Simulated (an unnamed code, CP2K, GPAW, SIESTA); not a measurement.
**Code comparison for CdS (P1, 2 atoms in the cell)**

Band-structure calculation.

```
CdS
1.0
    0.00000     2.94295     2.94295
    2.94295     0.00000     2.94295
    2.94295     2.94295     0.00000
Cd S
1 1
Cartesian
  0.00106  -0.02241  -0.00911
  1.47042   1.49389   1.48059
```

Shared settings, as the unnamed code writes them: kpoints.mp_grid.grid = 7 7 7; scf.occupations.method = fermi_dirac; scf.occupations.width = 0.05 eV. Potentials and cutoffs stand in the table.

```json
[
 {"code": "unnamed code", "model": "PBE, default PAW files", "gap along the path (eV)": "1.08", "smallest direct gap (eV)": "1.08", "cutoff": "420 eV"},
 {"code": "SIESTA", "model": "GGA PBE, numerical atomic orbitals DZP, PseudoDojo PBE standard norm-conserving potentials (rewritten from UPF to PSML)", "gap along the path (eV)": "1.27", "smallest direct gap (eV)": "1.27", "cutoff": "grid 400 Ry"},
 {"code": "GPAW", "model": "PBE, GPAW PAW datasets PBE (gpaw-data 1.0.1)", "gap along the path (eV)": "1.06", "smallest direct gap (eV)": "1.06", "cutoff": "550 eV"},
 {"code": "CP2K", "model": "PBE, GPW, DZVP-MOLOPT-SR-GTH basis, GTH-PBE potentials (GTH_POTENTIALS)", "gap along the path (eV)": "1.04", "smallest direct gap (eV)": "1.04", "cutoff": "grid 500 Ry"}
]
```

The spread over the programs that give each value: gap along the path within 0.23 eV; smallest direct gap within 0.23 eV.

SIESTA and CP2K use small atom-centred bases, whose incompleteness enters pressures, forces and empty levels differently from a plane-wave cutoff.

In the gap along the path, SIESTA stands apart from the plane-wave programs.

The starting cell comes from a database of computed structures (which also holds hypothetical and non-ambient phases and stackings), without a prior relaxation at this level. Its atoms were displaced at random from the sites of space group no. 216.

Left out of this page: Quantum ESPRESSO and Elk (not drawn, or without a comparable value).

Keys are those of the unnamed code.
